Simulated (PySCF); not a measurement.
Gas-phase reaction: 2 AlCH3 + 3 CH4 + C ⇌ 2 Al(CH3)3

Method: PySCF energies plus ideal-gas RRHO corrections (1 bar). † marks an energy on the PBE0/def2-TZVP geometry and frequencies; other levels use their own. CCSD(T) freezes the core. 6-31G* has spherical d functions here. Open shells (unrestricted): C (multiplicity 3, electronic degeneracy 9); the rest are closed-shell singlets. Spin-orbit splitting is ignored; it lowers the true energy and changes the entropy of C. Methyl groups turn as free rotors in Al(CH3)3. AlCH3: computed as isolated molecules; such fragments, hydroxides, amides, oligomers or adducts are transient or little studied in the gas. CCSD(T) isn't extrapolated to the basis-set limit. The harmonic model lacks anharmonicity and excited electronic states, which grow with temperature; levels with a mode under 35 cm⁻¹ are left out.

ΔH° and ΔS° at 298 K: BLYP/def2-TZVP† -901 kJ, -501 J/K; CCSD(T)/def2-SVP† -896 kJ, -501 J/K; HF/6-31G* -701 kJ, -504 J/K; M06-2X/def2-TZVP† -984 kJ, -501 J/K.

Question: With the heat capacities included, give log10 K (1 bar) at 500, 1000, 1200, 1800, 2000 K from BLYP/def2-TZVP†, CCSD(T)/def2-SVP†, HF/6-31G*, M06-2X/def2-TZVP†.

Answer: 
```csv
T (K),BLYP/def2-TZVP†,CCSD(T)/def2-SVP†,HF/6-31G*,M06-2X/def2-TZVP†
500,68.0,67.5,46.9,76.7
1000,21.3,21.0,10.6,25.6
1200,13.6,13.4,4.6,17.2
1800,0.9,0.8,-5.1,3.3
2000,-1.6,-1.7,-7.1,0.6
```
